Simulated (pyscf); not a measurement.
`[Br][SnH2][SnH3]` + `[H][H]` -> `[SnH3][SnH3]` + `[BrH]`, a four-centre exchange (singlet surface; Br–Sn, H–H broken, H–Sn, Br–H formed). Single points on ωB97X-D3(BJ)/def2-SVP structures (PySCF, gas phase). Energies in kcal/mol from the separated reactants.

Small-basis levels: PySCF, no dispersion term, spherical d functions. 

Q: Quick B3LYP/6-31G*+LANL2DZ single points give ΔE‡ = 50.4 kcal/mol and ΔE = +22.8 kcal/mol. What does ωB97M-D3(BJ)/def2-TZVP give, and how far is the quick result from it?

A: ωB97M-D3(BJ)/def2-TZVP gives ΔE‡ = 48.1 kcal/mol and ΔE = +19.5 kcal/mol. B3LYP/6-31G*+LANL2DZ lies 2.4 kcal/mol over it in the barrier and 3.3 kcal/mol over it in the reaction energy, so on this step it does not hold to within 3.0 kcal/mol. ωB97M-D3(BJ)/def2-TZVP has limits of its own. One saddle was located; it need not be the lowest between these sides. In the def2 sets elements up to Kr have no core potential. In the def2 sets elements past Kr carry core potentials, without spin-orbit coupling.
